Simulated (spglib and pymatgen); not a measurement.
The cell below is in an arbitrary setting: basis, origin, orientation and order of atoms are not standard.

```xyz
6
Lattice="5.2968 2.6529 -5.2894 -5.9906 0.5106 3.7507 -0.6877 4.7329 1.6852" Properties=species:S:1:pos:R:3 pbc="T T T"
As    -1.5658     1.8361     1.2583
As     1.0933     3.1644    -1.3874
Ni    -0.4082     3.6835     0.3568
Ni    -0.0643     1.3170    -0.4858
Rh    -2.5741     4.0852     2.1592
Rh     1.4139     5.6482    -0.6031
```

Problem. Find the space group, the conventional cell and the occupied Wyckoff positions.

Solution. Tetragonal, point group 4/mmm, Pearson symbol tP6; the primitive cell holds 6 atoms. Sites, in one of the equivalent choices of origin:

Space group P4/nmm, origin choice 1 (No. 129); a = b = 3.5856 Å, c = 6.1122 Å, α = β = γ = 90.00°

```csv
atom,site,symmetry,x,y,z
Ni,2a,-4m2,0.0000,0.0000,0.0000
As,2c,4mm,0.5000,0.0000,0.2509
Rh,2c,4mm,0.0000,0.5000,0.3617
```

The structure is the DFT-relaxed one (GGA, GGA+U or r2SCAN) of Materials Project entry mp-19768. (spglib and pymatgen; tolerance 0.01 Å.)
